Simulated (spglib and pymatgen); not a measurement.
Simulated powder pattern, Co Kα, λ = 1.79026 Å (kinematic, ideal powder, no thermal factors, no anomalous dispersion; the 14 strongest lines at most, above 1 %, up to 2θ = 90°):

```csv
2θ (°),I/Imax (%)
8.10,20
16.23,16
29.62,29
30.76,14
33.96,47
38.78,100
41.33,41
42.39,100
42.87,10.0
60.69,48
61.50,30
75.12,23
76.61,13
76.82,23
```

Problem. Which structure gives this pattern?
(A) K3Mg2Cl7, I4/mmm (No. 139), a = b = 4.9518 Å, c = 25.3631 Å, α = β = γ = 90.00°
(B) K2NaCl3, P-3m1 (No. 164), a = b = 4.2740 Å, c = 10.5707 Å, α = β = 90.00°, γ = 120.00°
(C) KGeCl3, Cm (No. 8), a = 7.6305 Å, b = 7.5186 Å, c = 5.3351 Å, α = γ = 90.00°, β = 91.29°
(D) K3ClO, Pm (No. 6), a = 5.1439 Å, b = 5.1368 Å, c = 5.1467 Å, α = γ = 90.00°, β = 90.46°

Solution. A, K3Mg2Cl7, I4/mmm (No. 139), a = b = 4.9518 Å, c = 25.3631 Å, α = β = γ = 90.00°

Other candidates: K3ClO, DFT-relaxed, Materials Project mp-1223812; K2NaCl3, DFT-relaxed, Materials Project mp-1223818; KGeCl3, DFT-relaxed, Materials Project mp-998231.

Structure: Materials Project mp-1211609, relaxed with DFT. Analysis: spglib and pymatgen, 0.01 Å.
